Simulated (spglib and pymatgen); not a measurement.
Simulated powder pattern, Co Kα, λ = 1.79026 Å (kinematic, ideal powder, no thermal factors, no anomalous dispersion; the 14 strongest lines at most, above 1 %, up to 2θ = 90°):

```csv
2θ (°),I/Imax (%)
37.34,100
53.84,18
67.36,36
79.63,12
```

Q: Pick the candidate that matches the pattern.
(A) La2In, P6₃/mmc (No. 194), a = b = 5.6538 Å, c = 7.1569 Å, α = β = 90.00°, γ = 120.00°
(B) LaRh, Cmcm (No. 63), a = 3.9652 Å, b = 11.4845 Å, c = 4.1476 Å, α = β = γ = 90.00°
(C) LaBr3, P6₃/m (No. 176), a = b = 8.0540 Å, c = 4.5103 Å, α = β = 90.00°, γ = 120.00°
(D) LaIn, Pm-3m (No. 221), a = b = c = 3.9541 Å, α = β = γ = 90.00°

A: D, LaIn, Pm-3m (No. 221), a = b = c = 3.9541 Å, α = β = γ = 90.00°

Other candidates: La2In, DFT-relaxed, Materials Project mp-20760; LaBr3, DFT-relaxed, Materials Project mp-23263; LaRh, DFT-relaxed, Materials Project mp-1002107.

The structure is the DFT-relaxed one (GGA, GGA+U or r2SCAN) of Materials Project entry mp-20582. Worked out with spglib and pymatgen to 0.01 Å.
